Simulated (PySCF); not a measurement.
Gas-phase reaction: InH₃ + 2 Cl ⇌ InHCl₂ + 2 H

Computed with PySCF and rigid-rotor harmonic-oscillator thermochemistry at 1 bar. † marks an energy on the PBE0/def2-TZVP geometry and frequencies. MP2 and CCSD(T) freeze the core. Open shells (unrestricted): Cl (multiplicity 2, electronic degeneracy 6), H (multiplicity 2); the rest are closed-shell singlets. Spin-orbit splitting is ignored; it lowers the true energy and changes the entropy of Cl. In: scalar-relativistic def2 core potential, no spin-orbit coupling. InH₃, InHCl₂: computed as isolated molecules; such fragments, hydroxides, amides, oligomers or adducts are transient or little studied in the gas. MP2 isn't extrapolated to the basis-set limit; its ΔH°(298 K) is -226.6 kJ in def2-SVP and -252.0 kJ in def2-TZVPP. CCSD(T) isn't extrapolated to the basis-set limit; its ΔH°(298 K) is -173.4 kJ in def2-SVP and -188.8 kJ in def2-TZVPP. The harmonic model lacks anharmonicity and excited electronic states, which grow with temperature; levels with a mode under 35 cm⁻¹ are left out. Soft modes under 120 cm⁻¹ make the harmonic entropy rough for InHCl₂.

| level | ΔE electronic, kJ | ΔH°(298 K), kJ | ΔS°(298 K), J/K | ΔG°(1200 K), kJ |
|---|---|---|---|---|
| BLYP/def2-TZVP† | -162 | -180 | -23 | -165 |
| CCSD(T)/def2-SVP† | -155 | -173 | -23 | -158 |
| M06-2X/def2-TZVP† | -223 | -241 | -23 | -226 |
| MP2/def2-TZVPP† | -234 | -252 | -23 | -237 |
| PBE/def2-TZVP† | -216 | -234 | -23 | -219 |
| PBE0/def2-QZVP† | -204 | -222 | -23 | -207 |
ΔH° is lowest at MP2/def2-TZVPP† and highest at CCSD(T)/def2-SVP†. No reference value is set beside these.
